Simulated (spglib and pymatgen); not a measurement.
Na₆MnCl₈: cubic, a = 11.1248 Å, b = 11.1248 Å, c = 11.1248 Å, α = 90.00°, β = 90.00°, γ = 90.00°.

**Question.** Compute d for (130) and (2 -2 3) and their interplanar angle.

**Answer.** d(130) = 3.518 Å, d(2 -2 3) = 2.698 Å, angle between normals 107.9°; both lie in the zone [9 -3 -8].

**Question.** Compute d for (3 0 -1) and (-1 0 1) and their interplanar angle.

**Answer.** d(3 0 -1) = 3.518 Å, d(-1 0 1) = 7.866 Å, angle between normals 153.4°; both lie in the zone [0 -1 0].

**Question.** Give the spacings of the planes (-2 3 2) and (-1 1 1) and the angle between them.

**Answer.** d(-2 3 2) = 2.698 Å, d(-1 1 1) = 6.423 Å, angle between normals 11.4°; both lie in the zone [101].

Coordinates from mp-27125 of the Materials Project (computed, not measured). By spglib and pymatgen, symprec 0.01 Å.
